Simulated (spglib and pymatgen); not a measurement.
A powder of Tl(BH)6 is cubic.

Simulated powder pattern, Cu Kα1, λ = 1.54056 Å (kinematic, ideal powder, no thermal factors, no anomalous dispersion; the 18 strongest lines at most, above 1 %, up to 2θ = 90°):

```csv
2θ (°),I/Imax (%)
14.38,7.7
16.61,80
23.58,100
28.98,40
33.59,20
37.70,68
41.45,44
48.24,13
51.37,31
54.37,21
57.26,18
62.79,15
65.45,26
73.13,16
75.61,12
78.07,7.8
80.50,6.8
82.92,13
```

Task: Index the lines and give the lattice centring and cell parameters.

Result: With 1/d² = (h² + k² + l²)/a², the values of sin²θ stand in the ratios 3 : 4 : 8 : 12 : 16 : 20 : 24 : 32 : 36 : 40 : 44 : 52 : 56 : 68 : 72 : 76 : 80 : 84. Centring F, a = b = c = 10.663 Å, α = β = γ = 90.00°. Lines: 14.38° (111), 16.61° (200), 23.58° (220), 28.98° (222), 33.59° (400), 37.70° (402)+(420), 41.45° (422), 48.24° (440), 51.37° (442)+(600), 54.37° (620)+(602), 57.26° (622), 62.79° (604)+(640), 65.45° (642)+(624), 73.13° (644)+(802), 75.61° (822)+(660), 78.07° (662), 80.50° (840)+(804), 82.92° (824)+(842). The structure behind the pattern has space group Fm-3 (No. 202); the lines alone need not fix it.

Structure: Materials Project mp-23691, relaxed with DFT. By spglib and pymatgen, symprec 0.01 Å.
